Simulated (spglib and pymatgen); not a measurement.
Space group P6₃/mmc (No. 194); a = 4.454 Å, b = 4.454 Å, c = 7.984 Å, α = 90.00°, β = 90.00°, γ = 120.00°

| atom | site | symmetry | x | y | z |
|---|---|---|---|---|---|
| Yb | 2a | -3m. | 0.0000 | 0.0000 | 0.0000 |
| Cu | 2d | -6m2 | 0.6667 | 0.3333 | 0.2500 |
| Sb | 2c | -6m2 | 0.3333 | 0.6667 | 0.2500 |

Question: Decompose the zone-centre vibrations into irreducible representations and say which are IR or Raman active.

Answer: Point group 6/mmm, 6 atoms in the primitive cell, 18 modes. Γ = 2B1g + 2E2g + 3A2u + B2u + 3E1u + E2u. Acoustic: A2u + E1u. IR active: 2A2u + 2E1u. Raman active: 2E2g. Silent: 2B1g + B2u + E2u. (Labels as in phonopy's character tables, standard setting.)

Coordinates from mp-9439 of the Materials Project (computed, not measured). Worked out with spglib and pymatgen to 0.01 Å.
